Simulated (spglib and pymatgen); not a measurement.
Space group C222₁ (No. 20); a = 7.6980 Å, b = 12.8039 Å, c = 12.7304 Å, α = β = γ = 90.00°

```
atom  site  symmetry       x       y       z
----  ----  --------  ------  ------  ------
Cs      4a       2..  0.0171  0.0000  0.0000
Cs      4b       .2.  0.0000  0.6800  0.2500
Cu      8c         1  0.0087  0.3474  0.1225
Br      8c         1  0.2019  0.2664  0.4856
Br      4a       2..  0.5085  0.0000  0.0000
Br      4b       .2.  0.0000  0.1968  0.2500
Br      8c         1  0.2404  0.4278  0.2188
```

Problem. List all atoms of the conventional cell.

Solution. 40 atoms, in fractional coordinates:

```json
[
 {"atom": "Cs", "x": "0.0171", "y": "0.0000", "z": "0.0000"},
 {"atom": "Cs", "x": "0.4829", "y": "0.5000", "z": "0.5000"},
 {"atom": "Cs", "x": "0.5171", "y": "0.5000", "z": "0.0000"},
 {"atom": "Cs", "x": "0.9829", "y": "0.0000", "z": "0.5000"},
 {"atom": "Cs", "x": "0.0000", "y": "0.3200", "z": "0.7500"},
 {"atom": "Cs", "x": "0.0000", "y": "0.6800", "z": "0.2500"},
 {"atom": "Cs", "x": "0.5000", "y": "0.1800", "z": "0.2500"},
 {"atom": "Cs", "x": "0.5000", "y": "0.8200", "z": "0.7500"},
 {"atom": "Cu", "x": "0.0087", "y": "0.3474", "z": "0.1225"},
 {"atom": "Cu", "x": "0.0087", "y": "0.6526", "z": "0.8775"},
 {"atom": "Cu", "x": "0.4913", "y": "0.1526", "z": "0.6225"},
 {"atom": "Cu", "x": "0.4913", "y": "0.8474", "z": "0.3775"},
 {"atom": "Cu", "x": "0.5087", "y": "0.1526", "z": "0.8775"},
 {"atom": "Cu", "x": "0.5087", "y": "0.8474", "z": "0.1225"},
 {"atom": "Cu", "x": "0.9913", "y": "0.3474", "z": "0.3775"},
 {"atom": "Cu", "x": "0.9913", "y": "0.6526", "z": "0.6225"},
 {"atom": "Br", "x": "0.2019", "y": "0.2664", "z": "0.4856"},
 {"atom": "Br", "x": "0.2019", "y": "0.7336", "z": "0.5144"},
 {"atom": "Br", "x": "0.2981", "y": "0.2336", "z": "0.9856"},
 {"atom": "Br", "x": "0.2981", "y": "0.7664", "z": "0.0144"},
 {"atom": "Br", "x": "0.7019", "y": "0.2336", "z": "0.5144"},
 {"atom": "Br", "x": "0.7019", "y": "0.7664", "z": "0.4856"},
 {"atom": "Br", "x": "0.7981", "y": "0.2664", "z": "0.0144"},
 {"atom": "Br", "x": "0.7981", "y": "0.7336", "z": "0.9856"},
 {"atom": "Br", "x": "0.0085", "y": "0.5000", "z": "0.0000"},
 {"atom": "Br", "x": "0.4915", "y": "0.0000", "z": "0.5000"},
 {"atom": "Br", "x": "0.5085", "y": "0.0000", "z": "0.0000"},
 {"atom": "Br", "x": "0.9915", "y": "0.5000", "z": "0.5000"},
 {"atom": "Br", "x": "0.0000", "y": "0.1968", "z": "0.2500"},
 {"atom": "Br", "x": "0.0000", "y": "0.8032", "z": "0.7500"},
 {"atom": "Br", "x": "0.5000", "y": "0.3032", "z": "0.7500"},
 {"atom": "Br", "x": "0.5000", "y": "0.6968", "z": "0.2500"},
 {"atom": "Br", "x": "0.2404", "y": "0.4278", "z": "0.2188"},
 {"atom": "Br", "x": "0.2404", "y": "0.5722", "z": "0.7812"},
 {"atom": "Br", "x": "0.2596", "y": "0.0722", "z": "0.7188"},
 {"atom": "Br", "x": "0.2596", "y": "0.9278", "z": "0.2812"},
 {"atom": "Br", "x": "0.7404", "y": "0.0722", "z": "0.7812"},
 {"atom": "Br", "x": "0.7404", "y": "0.9278", "z": "0.2188"},
 {"atom": "Br", "x": "0.7596", "y": "0.4278", "z": "0.2812"},
 {"atom": "Br", "x": "0.7596", "y": "0.5722", "z": "0.7188"}
]
```

Structure: Materials Project mp-27336, relaxed with DFT. By spglib and pymatgen, symprec 0.01 Å.
